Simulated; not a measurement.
Worked sum: cohesive energy of C (graphite, P6₃/mmc) (energy to part it into free atoms)

Subject: the cohesive energy of C (graphite, P6₃/mmc) (energy to part it into free atoms). Reaction: C (graphite) → C (atom). The value is per atom of the solid.

An isolated C atom (triplet) in a box of 11 × 11 × 12 Å.

Method: PAW, neutral cells at 0 K with nuclei at rest, on structures from PBE+D3(BJ). The program runs with its PAW set soft_1.

Total energies of the cells in eV, at zero smearing width. They compare only within one column; the weights balance every element.

| cell | atoms | weight | PBE+D3(BJ) |
|---|---|---|---|
| C (graphite) | 4 | −1 | -1004.33948 |
| C (atom) | 1 | +4 | -243.08292 |

PBE+D3(BJ): − (-1004.33948) + 4 × (-243.08292) = 32.008 eV; dividing by 4 atoms gives 8.00 eV/atom.
